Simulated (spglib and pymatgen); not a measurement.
Simulated powder pattern, Cu Kα1, λ = 1.54056 Å (kinematic, ideal powder, no thermal factors, no anomalous dispersion; the 14 strongest lines at most, above 1 %, up to 2θ = 90°):

| 2θ (°) | I/Imax (%) |
|---|---|
| 30.22 | 33 |
| 30.41 | 88 |
| 31.73 | 83 |
| 36.91 | 53 |
| 40.19 | 100 |
| 40.34 | 72 |
| 41.16 | 68 |
| 41.38 | 18 |
| 41.46 | 38 |
| 52.95 | 35 |
| 56.70 | 19 |
| 60.07 | 16 |
| 62.41 | 36 |
| 72.43 | 32 |

Q: To which candidate does the pattern belong?
A) Gd2SnAu2, P4/mbm (No. 127), a = b = 7.9584 Å, c = 3.7942 Å, α = β = γ = 90.00°
B) Gd(Sn3Ru2)2, I-42m (No. 121), a = b = 6.8819 Å, c = 9.8157 Å, α = β = γ = 90.00°
C) Pr(Sn3Ru2)2, I-42m (No. 121), a = b = 6.9210 Å, c = 9.8121 Å, α = β = γ = 90.00°

A: B, Gd(Sn3Ru2)2, I-42m (No. 121), a = b = 6.8819 Å, c = 9.8157 Å, α = β = γ = 90.00°

Other candidates: Gd2SnAu2, DFT-relaxed, Materials Project mp-1080661; Pr(Sn3Ru2)2, DFT-relaxed, Materials Project mp-1206351.

The structure is the DFT-relaxed one (GGA, GGA+U or r2SCAN) of Materials Project entry mp-21869. Analysis: spglib and pymatgen, 0.01 Å.
